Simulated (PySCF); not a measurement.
Gas-phase reaction: GaI3 + 2 GaBr → Br2 + 3 GaI

Computed with PySCF and rigid-rotor harmonic-oscillator thermochemistry at 1 bar. † marks an energy on the PBE0/def2-TZVP geometry and frequencies; other levels use their own. CCSD(T) freezes the core. All species are closed-shell singlets. B3LYP is the form with VWN-RPA correlation. I: scalar-relativistic def2 core potential, no spin-orbit coupling. Br, Ga: all electrons, no relativistic terms. CCSD(T) isn't extrapolated to the basis-set limit; its ΔH°(298 K) is 355.4 kJ in def2-SVP and 360.9 kJ in def2-TZVPP. The harmonic model lacks anharmonicity and excited electronic states, which grow with temperature; levels with a mode under 35 cm⁻¹ are left out. Soft modes under 120 cm⁻¹ make the harmonic entropy rough for GaI3.

```json
[
 {"level": "B3LYP/def2-TZVP†", "ΔE electronic, kJ": "299", "ΔH°(298 K), kJ": "296", "ΔS°(298 K), J/K": "135", "ΔG°(800 K), kJ": "190"},
 {"level": "BLYP/def2-TZVP†", "ΔE electronic, kJ": "271", "ΔH°(298 K), kJ": "268", "ΔS°(298 K), J/K": "135", "ΔG°(800 K), kJ": "161"},
 {"level": "CCSD(T)/def2-SVP†", "ΔE electronic, kJ": "358", "ΔH°(298 K), kJ": "355", "ΔS°(298 K), J/K": "135", "ΔG°(800 K), kJ": "249"},
 {"level": "PBE/def2-SVP", "ΔE electronic, kJ": "314", "ΔH°(298 K), kJ": "311", "ΔS°(298 K), J/K": "134", "ΔG°(800 K), kJ": "206"},
 {"level": "PBE0/def2-QZVP†", "ΔE electronic, kJ": "332", "ΔH°(298 K), kJ": "329", "ΔS°(298 K), J/K": "135", "ΔG°(800 K), kJ": "223"},
 {"level": "PBE0/def2-TZVP", "ΔE electronic, kJ": "336", "ΔH°(298 K), kJ": "334", "ΔS°(298 K), J/K": "135", "ΔG°(800 K), kJ": "227"},
 {"level": "LDA/def2-TZVP†", "ΔE electronic, kJ": "350", "ΔH°(298 K), kJ": "347", "ΔS°(298 K), J/K": "135", "ΔG°(800 K), kJ": "240"},
 {"level": "ωB97X-V/def2-TZVP†", "ΔE electronic, kJ": "357", "ΔH°(298 K), kJ": "354", "ΔS°(298 K), J/K": "135", "ΔG°(800 K), kJ": "248"}
]
```
ΔH° is lowest at BLYP/def2-TZVP† and highest at CCSD(T)/def2-SVP†. No reference value is set beside these.
